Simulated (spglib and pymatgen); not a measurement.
**LaGa₆: one structure**

This cell was written in a non-standard basis with a shifted origin.

```cif
data_Ga12La2
_chemical_formula_sum 'Ga12 La2'
_space_group_name_H-M_alt 'P 1'
_space_group_IT_number 1
_cell_length_a 6.06056
_cell_length_b 9.79690
_cell_length_c 11.51997
_cell_angle_alpha 148.258
_cell_angle_beta 58.258
_cell_angle_gamma 128.215
loop_
_space_group_symop_operation_xyz
  'x, y, z'
loop_
_atom_site_label
_atom_site_type_symbol
_atom_site_fract_x
_atom_site_fract_y
_atom_site_fract_z
_atom_site_occupancy
Ga1 Ga 0.68882 0.03187 0.47094 1
Ga2 Ga 0.72311 0.56616 0.18846 1
Ga3 Ga 0.22311 0.63112 0.25342 1
Ga4 Ga 0.51058 0.85363 0.97094 1
Ga5 Ga 0.28807 0.13112 0.75342 1
Ga6 Ga 0.78807 0.06616 0.68846 1
Ga7 Ga 0.91133 0.75438 0.68846 1
Ga8 Ga 0.97629 0.25438 0.18846 1
Ga9 Ga 0.47629 0.31934 0.25342 1
Ga10 Ga 0.01058 0.35363 0.47094 1
Ga11 Ga 0.18882 0.53187 0.97094 1
Ga12 Ga 0.41133 0.81934 0.75342 1
La1 La 0.34970 0.19275 0.47094 1
La2 La 0.84970 0.69275 0.97094 1
```

Problem. Reduce this cell to its standard setting and name the space group.

Solution. Tetragonal, point group 4/mmm, Pearson symbol tP14; the primitive cell holds 14 atoms. Sites, in one of the equivalent choices of origin:

Space group P4/nbm, origin choice 1 (No. 125); a = b = 6.0606 Å, c = 7.6973 Å, α = β = γ = 90.00°

```csv
atom,site,symmetry,x,y,z
La,2c,-42m,0.0000,0.5000,0.0000
Ga,4g,4..,0.0000,0.0000,0.1609
Ga,8m,..m,0.2825,0.2175,0.3441
```

The structure is the DFT-relaxed one (GGA, GGA+U or r2SCAN) of Materials Project entry mp-644739. (spglib and pymatgen; tolerance 0.01 Å.)
